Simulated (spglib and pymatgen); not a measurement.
Film: Ba2LuCu3O7, Pmmm (No. 47), a = 3.8189 Å, b = 3.8985 Å, c = 11.8019 Å, α = β = γ = 90.00°.

Substrate: AlN, P6₃mc (No. 186), a = b = 3.1286 Å, c = 5.0170 Å, α = β = 90.00°, γ = 120.00°; face (110).

Find a small coincidence cell for low-index faces of Ba2LuCu3O7 on AlN (110), and its misfit.

One answer among several that fit: lattice matching after Zur and McGill, cells up to 250 Å², about 3 % in length and 1 % in angle, strain as put on the film; geometry alone, chemistry at the interface ignored.

```
film face  film meshes  substrate meshes  area (Å²)  side 1 (Å)  side 2 (Å)  angle (°)  strain 1 (%)  strain 2 (%)
---------  -----------  ----------------  ---------  ----------  ----------  ---------  ------------  ------------
(100)             none                 –          –           –           –          –             –             –
(010)             none                 –          –           –           –          –             –             –
(001)               13                 7      190.3       11.94       16.00       85.0          -1.3          -0.4
(110)                3                 7      190.3        5.42       35.12       90.0          -0.7          -0.8
```

AlN: The structure is the DFT-relaxed one (GGA, GGA+U or r2SCAN) of Materials Project entry mp-661.

Structure: Materials Project mp-20324, relaxed with DFT. (spglib and pymatgen; tolerance 0.01 Å.)
